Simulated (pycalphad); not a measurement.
All values are pycalphad results on the COST 507 light-alloy database (1999) (1 atm), not direct measurements. These are 1990s assessments: newer ones move some temperatures and phases. Diffusion is slow at the low end, where real alloys seldom reach equilibrium.

How does the equilibrium phase assembly of Al-52.02Cr (wt.%) change on cooling from 2127 °C to 227 °C?


```tsv
T (°C)	phases above	phases below
1320.6	liquid	AL8CR5_H + liquid
1170.0	AL8CR5_H + liquid	AL8CR5_H + AL9CR4_H
1124.8	AL8CR5_H + AL9CR4_H	AL8CR5_L + AL9CR4_H
1059.9	AL8CR5_L + AL9CR4_H	AL8CR5_L + AL9CR4_L
```
Changes were sought between steps of 100 K, so a narrower field can be missed.

Database names, with the compositions (at.%) that they take in these runs: AL8CR5_H: Al 62 Cr 38; AL9CR4_H: Al 69 Cr 31; AL8CR5_L: Al 62 Cr 38; AL9CR4_L: Al 69 Cr 31.
